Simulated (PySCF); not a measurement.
PySCF input file for Ga(F)2(Me)(OH2) (CH5F2GaO), SMILES O.[CH3][Ga]([F])[F] (of its parts, which are bonded in the computed structure), neutral, multiplicity 1, PBE/def2-TZVP. The structure is a stationary point at B3LYP-D3(BJ)/def2-SVP. The structure was generated by enumeration; whether it is a known compound was not checked.

```python
import numpy as np
from pyscf import gto, scf, dft, lo
from pyscf.data import radii
from pyscf.prop.polarizability import rks as pol

mol = gto.M(
    atom='''
    Ga    0.18937366    0.13497093   -0.00000000
    F    -0.62183967    0.77650020   -1.45446371
    F    -0.62183967    0.77650022    1.45446370
    C     2.02727580   -0.51362234    0.00000001
    H     2.21471290   -1.12088443   -0.89726928
    H     2.21471290   -1.12088441    0.89726928
    H     2.72128724    0.34003150   -0.00000001
    O    -1.29807748   -1.38001293    0.00000001
    H    -1.80360871   -1.06876383   -0.77351776
    H    -1.80360871   -1.06876382    0.77351778
    ''',
    basis='def2-TZVP',
    charge=0,
    spin=0,
    symmetry=True,
    max_memory=1600,
    verbose=4,
)
mf = dft.RKS(mol, xc='pbe').density_fit(auxbasis='def2-universal-jkfit')
mf.grids.level = 3
mf.conv_tol = 1e-10
mf.max_cycle = 100
mf.kernel()
mf.analyze()

# [left out here: the lines that compute and print the populations, bond orders and multipoles]
```

Log of the run:

```
[...]
MO #142 (A" #54), energy= 3.23424035944698 occ= 0
MO #143 (A' #89), energy= 3.25103463984579 occ= 0
MO #144 (A" #55), energy= 3.26356372738369 occ= 0
MO #145 (A' #90), energy= 3.276464940871 occ= 0
MO #146 (A' #91), energy= 3.32277346711864 occ= 0
MO #147 (A" #56), energy= 3.32897051402376 occ= 0
MO #148 (A" #57), energy= 3.36401592104033 occ= 0
MO #149 (A' #92), energy= 3.47702452801664 occ= 0
MO #150 (A' #93), energy= 3.52011508341148 occ= 0
MO #151 (A" #58), energy= 3.52436580021983 occ= 0
MO #152 (A' #94), energy= 3.52964787844755 occ= 0
MO #153 (A' #95), energy= 3.78224928279825 occ= 0
MO #154 (A" #59), energy= 3.81904702053767 occ= 0
MO #155 (A" #60), energy= 3.86570189571907 occ= 0
MO #156 (A' #96), energy= 4.03864799928849 occ= 0
MO #157 (A" #61), energy= 4.11371437755948 occ= 0
MO #158 (A' #97), energy= 4.129894624748 occ= 0
MO #159 (A' #98), energy= 4.23630520433632 occ= 0
MO #160 (A" #62), energy= 4.26576679347521 occ= 0
MO #161 (A' #99), energy= 4.32227009490163 occ= 0
MO #162 (A' #100), energy= 4.9225848017234 occ= 0
MO #163 (A' #101), energy= 5.06853659145919 occ= 0
MO #164 (A' #102), energy= 5.22668366014585 occ= 0
MO #165 (A" #63), energy= 5.23774264332498 occ= 0
MO #166 (A" #64), energy= 5.26373813525871 occ= 0
MO #167 (A' #103), energy= 5.52945683807191 occ= 0
MO #168 (A" #65), energy= 5.78578595579368 occ= 0
MO #169 (A' #104), energy= 6.10891886250683 occ= 0
MO #170 (A' #105), energy= 6.27046249213477 occ= 0
MO #171 (A" #66), energy= 6.31457909704859 occ= 0
MO #172 (A' #106), energy= 6.36782644628632 occ= 0
MO #173 (A' #107), energy= 6.74829467697174 occ= 0
MO #174 (A" #67), energy= 6.76794845618997 occ= 0
MO #175 (A" #68), energy= 6.77462509402009 occ= 0
MO #176 (A" #69), energy= 6.78073172392931 occ= 0
MO #177 (A' #108), energy= 6.78376877587061 occ= 0
MO #178 (A" #70), energy= 6.78687252149799 occ= 0
MO #179 (A' #109), energy= 6.78754420629223 occ= 0
MO #180 (A' #110), energy= 6.80260331971006 occ= 0
MO #181 (A' #111), energy= 6.80631610773542 occ= 0
MO #182 (A" #71), energy= 6.81551770363732 occ= 0
MO #183 (A" #72), energy= 6.81826780988092 occ= 0
MO #184 (A' #112), energy= 6.82241700602113 occ= 0
MO #185 (A' #113), energy= 6.82914765542832 occ= 0
MO #186 (A" #73), energy= 6.84669275053648 occ= 0
MO #187 (A' #114), energy= 6.87103437478618 occ= 0
MO #188 (A" #74), energy= 6.87389623800819 occ= 0
MO #189 (A" #75), energy= 8.1624473822221 occ= 0
MO #190 (A" #76), energy= 8.18280542946754 occ= 0
MO #191 (A' #115), energy= 8.20723264893916 occ= 0
MO #192 (A' #116), energy= 8.21276866202879 occ= 0
MO #193 (A' #117), energy= 8.38196658258719 occ= 0
MO #194 (A' #118), energy= 8.42668007017221 occ= 0
MO #195 (A" #77), energy= 8.4446184185562 occ= 0
MO #196 (A" #78), energy= 8.49041774298333 occ= 0
MO #197 (A' #119), energy= 8.69097055492291 occ= 0
MO #198 (A" #79), energy= 8.71463898359305 occ= 0
MO #199 (A' #120), energy= 21.8840027250865 occ= 0
MO #200 (A' #121), energy= 42.9876941403116 occ= 0
MO #201 (A" #80), energy= 56.3906680982569 occ= 0
MO #202 (A' #122), energy= 56.4560431310111 occ= 0
 ** Mulliken pop on meta-lowdin orthogonal AOs  **
 ** Mulliken pop  **
pop of  0 Ga 1s           1.99997
pop of  0 Ga 2s           1.99957
pop of  0 Ga 3s           1.99584
pop of  0 Ga 4s           0.85475
pop of  0 Ga 5s           0.00936
pop of  0 Ga 6s           0.00082
pop of  0 Ga 2px          1.99995
pop of  0 Ga 2py          1.99995
pop of  0 Ga 2pz          1.99995
pop of  0 Ga 3px          1.99981
pop of  0 Ga 3py          1.99981
pop of  0 Ga 3pz          1.99981
pop of  0 Ga 4px          0.47751
pop of  0 Ga 4py          0.30939
pop of  0 Ga 4pz          0.31896
pop of  0 Ga 5px          0.01010
pop of  0 Ga 5py          0.00776
pop of  0 Ga 5pz          0.01495
pop of  0 Ga 6px          0.00009
pop of  0 Ga 6py          0.00013
pop of  0 Ga 6pz          0.00018
pop of  0 Ga 3dxy         1.99741
pop of  0 Ga 3dyz         1.99832
pop of  0 Ga 3dz^2        1.99855
pop of  0 Ga 3dxz         1.99778
pop of  0 Ga 3dx2-y2      1.99740
pop of  0 Ga 4dxy         0.00274
pop of  0 Ga 4dyz         0.00327
pop of  0 Ga 4dz^2        0.00465
pop of  0 Ga 4dxz         0.00297
pop of  0 Ga 4dx2-y2      0.00223
pop of  0 Ga 5dxy         0.00140
pop of  0 Ga 5dyz         0.00232
pop of  0 Ga 5dz^2        0.00217
pop of  0 Ga 5dxz         0.00160
pop of  0 Ga 5dx2-y2      0.00139
pop of  0 Ga 6dxy         0.00074
pop of  0 Ga 6dyz         0.00061
pop of  0 Ga 6dz^2        0.00036
pop of  0 Ga 6dxz         0.00079
pop of  0 Ga 6dx2-y2      0.00036
pop of  0 Ga 4f-3         0.00093
pop of  0 Ga 4f-2         0.00047
pop of  0 Ga 4f-1         0.00084
pop of  0 Ga 4f+0         0.00139
pop of  0 Ga 4f+1         0.00088
pop of  0 Ga 4f+2         0.00102
pop of  0 Ga 4f+3         0.00057
pop of  1 F 1s            1.99995
pop of  1 F 2s            1.86603
pop of  1 F 3s            0.00194
pop of  1 F 4s            0.00032
pop of  1 F 5s            0.00003
pop of  1 F 2px           1.89473
pop of  1 F 2py           1.90731
pop of  1 F 2pz           1.83568
pop of  1 F 3px           0.00242
pop of  1 F 3py           0.00215
pop of  1 F 3pz           0.00156
pop of  1 F 4px           0.00010
pop of  1 F 4py           0.00009
pop of  1 F 4pz           0.00023
pop of  1 F 3dxy          0.00035
pop of  1 F 3dyz          0.00093
pop of  1 F 3dz^2         0.00101
pop of  1 F 3dxz          0.00108
pop of  1 F 3dx2-y2       0.00029
pop of  1 F 4dxy          0.00006
pop of  1 F 4dyz          0.00016
pop of  1 F 4dz^2         0.00016
pop of  1 F 4dxz          0.00020
pop of  1 F 4dx2-y2       0.00004
pop of  1 F 4f-3          0.00000
pop of  1 F 4f-2          0.00002
pop of  1 F 4f-1          0.00002
pop of  1 F 4f+0          0.00001
pop of  1 F 4f+1          0.00003
pop of  1 F 4f+2          0.00001
pop of  1 F 4f+3          0.00000
pop of  2 F 1s            1.99995
pop of  2 F 2s            1.86603
pop of  2 F 3s            0.00194
pop of  2 F 4s            0.00032
pop of  2 F 5s            0.00003
pop of  2 F 2px           1.89473
pop of  2 F 2py           1.90731
pop of  2 F 2pz           1.83568
pop of  2 F 3px           0.00242
pop of  2 F 3py           0.00215
pop of  2 F 3pz           0.00156
pop of  2 F 4px           0.00010
pop of  2 F 4py           0.00009
pop of  2 F 4pz           0.00023
pop of  2 F 3dxy          0.00035
pop of  2 F 3dyz          0.00093
pop of  2 F 3dz^2         0.00101
pop of  2 F 3dxz          0.00108
pop of  2 F 3dx2-y2       0.00029
pop of  2 F 4dxy          0.00006
pop of  2 F 4dyz          0.00016
pop of  2 F 4dz^2         0.00016
pop of  2 F 4dxz          0.00020
pop of  2 F 4dx2-y2       0.00004
pop of  2 F 4f-3          0.00000
pop of  2 F 4f-2          0.00002
pop of  2 F 4f-1          0.00002
pop of  2 F 4f+0          0.00001
pop of  2 F 4f+1          0.00003
pop of  2 F 4f+2          0.00001
pop of  2 F 4f+3          0.00000
pop of  3 C 1s            1.99985
pop of  3 C 2s            1.08041
pop of  3 C 3s            0.00170
pop of  3 C 4s            0.00237
pop of  3 C 5s            0.00022
pop of  3 C 2px           1.20537
pop of  3 C 2py           1.14102
pop of  3 C 2pz           1.13482
pop of  3 C 3px           0.00227
pop of  3 C 3py           0.00120
pop of  3 C 3pz           0.00110
pop of  3 C 4px           0.00029
pop of  3 C 4py           0.00019
pop of  3 C 4pz           0.00023
pop of  3 C 3dxy          0.00057
pop of  3 C 3dyz          0.00095
pop of  3 C 3dz^2         0.00088
pop of  3 C 3dxz          0.00025
pop of  3 C 3dx2-y2       0.00045
pop of  3 C 4dxy          0.00030
pop of  3 C 4dyz          0.00019
pop of  3 C 4dz^2         0.00011
pop of  3 C 4dxz          0.00018
pop of  3 C 4dx2-y2       0.00011
pop of  3 C 4f-3          0.00023
pop of  3 C 4f-2          0.00002
pop of  3 C 4f-1          0.00118
pop of  3 C 4f+0          0.00001
pop of  3 C 4f+1          0.00007
pop of  3 C 4f+2          0.00001
pop of  3 C 4f+3          0.00037
pop of  4 H 1s            0.85065
pop of  4 H 2s            0.00362
pop of  4 H 3s            0.00238
pop of  4 H 2px           0.00019
pop of  4 H 2py           0.00019
pop of  4 H 2pz           0.00038
pop of  5 H 1s            0.85065
pop of  5 H 2s            0.00362
pop of  5 H 3s            0.00238
pop of  5 H 2px           0.00019
pop of  5 H 2py           0.00019
pop of  5 H 2pz           0.00038
pop of  6 H 1s            0.84810
pop of  6 H 2s            0.00382
pop of  6 H 3s            0.00240
pop of  6 H 2px           0.00038
pop of  6 H 2py           0.00035
pop of  6 H 2pz           0.00004
pop of  7 O 1s            1.99993
pop of  7 O 2s            1.62478
pop of  7 O 3s            0.00206
pop of  7 O 4s            0.00081
pop of  7 O 5s            0.00007
pop of  7 O 2px           1.64011
pop of  7 O 2py           1.86926
pop of  7 O 2pz           1.38248
pop of  7 O 3px           0.00201
pop of  7 O 3py           0.00300
pop of  7 O 3pz           0.00548
pop of  7 O 4px           0.00040
pop of  7 O 4py           0.00044
pop of  7 O 4pz           0.00032
pop of  7 O 3dxy          0.00285
pop of  7 O 3dyz          0.00244
pop of  7 O 3dz^2         0.00075
pop of  7 O 3dxz          0.00312
pop of  7 O 3dx2-y2       0.00192
pop of  7 O 4dxy          0.00017
pop of  7 O 4dyz          0.00017
pop of  7 O 4dz^2         0.00004
pop of  7 O 4dxz          0.00011
pop of  7 O 4dx2-y2       0.00011
pop of  7 O 4f-3          0.00009
pop of  7 O 4f-2          0.00009
pop of  7 O 4f-1          0.00021
pop of  7 O 4f+0          0.00006
pop of  7 O 4f+1          0.00045
pop of  7 O 4f+2          0.00005
pop of  7 O 4f+3          0.00002
pop of  8 H 1s            0.61007
pop of  8 H 2s            0.00715
pop of  8 H 3s            0.00659
pop of  8 H 2px           0.00084
pop of  8 H 2py           0.00148
pop of  8 H 2pz           0.00075
pop of  9 H 1s            0.61007
pop of  9 H 2s            0.00715
pop of  9 H 3s            0.00659
pop of  9 H 2px           0.00084
pop of  9 H 2py           0.00148
pop of  9 H 2pz           0.00075
 [note: PySCF takes these on meta-Lowdin orbitals]
 ** Mulliken atomic charges  **
charge of    0Ga =      0.97817
charge of    1F =     -0.51690
charge of    2F =     -0.51690
charge of    3C =     -0.57692
charge of    4H =      0.14260
charge of    5H =      0.14260
charge of    6H =      0.14491
charge of    7O =     -0.54379
charge of    8H =      0.37312
charge of    9H =      0.37312
Dipole moment(X, Y, Z, Debye): -0.26940, -2.63153, -0.00000
Mulliken charges [ 0.6305 -0.3935 -0.3935 -0.5229  0.1479  0.1479  0.1495 -0.4773  0.3557
  0.3557] spin [0. 0. 0. 0. 0. 0. 0. 0. 0. 0.]
lowdin charges [-0.0172 -0.1402 -0.1402 -0.4826  0.1401  0.1401  0.142  -0.0408  0.1995
  0.1995] spin [0. 0. 0. 0. 0. 0. 0. 0. 0. 0.]
meta_lowdin charges [ 0.9782 -0.5169 -0.5169 -0.5769  0.1426  0.1426  0.1449 -0.5438  0.3731
  0.3731] spin [0. 0. 0. 0. 0. 0. 0. 0. 0. 0.]
IAO charges [ 1.1224 -0.5424 -0.5424 -0.7496  0.1714  0.1714  0.1736 -0.5849  0.3902
  0.3902] spin [0. 0. 0. 0. 0. 0. 0. 0. 0. 0.]
bond order Ga1-F2: Mayer 0.952, Wiberg (Lowdin) 1.436
bond order Ga1-F3: Mayer 0.952, Wiberg (Lowdin) 1.436
bond order Ga1-C4: Mayer 0.998, Wiberg (Lowdin) 1.188
bond order Ga1-H5: Mayer 0.015, Wiberg (Lowdin) 0.102
bond order C4-H5: Mayer 0.948, Wiberg (Lowdin) 0.899
bond order Ga1-H6: Mayer 0.015, Wiberg (Lowdin) 0.102
bond order C4-H6: Mayer 0.948, Wiberg (Lowdin) 0.899
bond order Ga1-H7: Mayer 0.016, Wiberg (Lowdin) 0.103
bond order C4-H7: Mayer 0.947, Wiberg (Lowdin) 0.897
bond order Ga1-O8: Mayer 0.403, Wiberg (Lowdin) 0.668
bond order O8-H9: Mayer 0.857, Wiberg (Lowdin) 1.002
bond order O8-H10: Mayer 0.857, Wiberg (Lowdin) 1.002
dipole / D [-0.2694 -2.6315 -0.    ] traceless quadrupole (Buckingham) / D A [[ 9.9755  6.9357 -0.    ]
 [ 6.9357 -2.7467  0.    ]
 [-0.      0.     -7.2288]]
ESP charges [ 1.0366 -0.4932 -0.4932 -0.7787  0.1867  0.1867  0.1893 -0.6421  0.4039
  0.4039]
Isotropic polarizability 46.1270135355
Polarizability anisotropy 12.3382545655
```

The run converged.
